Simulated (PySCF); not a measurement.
Gas-phase reaction: Ge3H8 + 3 SiH4 → 3 H3SiGeH3 + H2

Computed with PySCF and rigid-rotor harmonic-oscillator thermochemistry at 1 bar. † marks an energy on the PBE0/def2-TZVP geometry and frequencies; other levels use their own. MP2 and CCSD(T) freeze the core. 6-31G* has spherical d functions here. All species are closed-shell singlets. B3LYP is the form with VWN-RPA correlation. Ge: all electrons, no relativistic terms. MP2 isn't extrapolated to the basis-set limit. CCSD(T) isn't extrapolated to the basis-set limit.

| level | ΔH°(298 K), kJ |
|---|---|
| B3LYP/def2-TZVP† | 41 |
| BLYP/def2-TZVP† | [?] |
| CCSD(T)/def2-SVP† | [?] |
| HF/6-31G* | 58 |
| MP2/def2-SVP† | 51 |
| PBE/def2-SVP | 22 |
| PBE/def2-TZVP† | [?] |
| ωB97X-V/def2-TZVP† | [?] |

Complete the blanks.


- BLYP/def2-TZVP†, ΔH°(298 K), kJ: 37
- CCSD(T)/def2-SVP†, ΔH°(298 K), kJ: 49
- PBE/def2-TZVP†, ΔH°(298 K), kJ: 18
- ωB97X-V/def2-TZVP†, ΔH°(298 K), kJ: 33
